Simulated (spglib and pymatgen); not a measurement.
## PrSm3: one structure

```cif
data_Pr2Sm6
_chemical_formula_sum 'Pr2 Sm6'
_space_group_name_H-M_alt 'I4/mmm'
_space_group_IT_number 139
_space_group_name_Hall '-I 4 2'
_cell_length_a 5.18678
_cell_length_b 5.18678
_cell_length_c 10.26126
_cell_angle_alpha 90.000
_cell_angle_beta 90.000
_cell_angle_gamma 90.000
loop_
_atom_site_label
_atom_site_type_symbol
_atom_site_symmetry_multiplicity
_atom_site_Wyckoff_symbol
_atom_site_fract_x
_atom_site_fract_y
_atom_site_fract_z
_atom_site_occupancy
Pr1 Pr 2 a 0.00000 0.00000 0.00000 1
Sm1 Sm 4 d 0.00000 0.50000 0.25000 1
Sm2 Sm 2 b 0.00000 0.00000 0.50000 1
```

Task: Compute the powder pattern for Co Kα radiation (λ = 1.79026 Å).

Result: Simulated powder pattern, Co Kα, λ = 1.79026 Å (kinematic, ideal powder, no thermal factors, no anomalous dispersion; the 30 strongest lines at most, above 1 %, up to 2θ = 90°):

```csv
2θ (°),d (Å),I/Imax (%),hkl
34.92,2.984,100,(112)
40.38,2.593,34,(200)
40.84,2.565,16,(004)
58.44,1.834,12,(220)
58.79,1.824,23,(204)
69.91,1.562,28,(312)
70.55,1.550,14,(116)
73.74,1.492,12,(224)
87.31,1.297,4.1,(400)
88.51,1.283,2.0,(008)
```

Structure: Materials Project mp-975812, relaxed with DFT. Analysis: spglib and pymatgen, 0.01 Å.
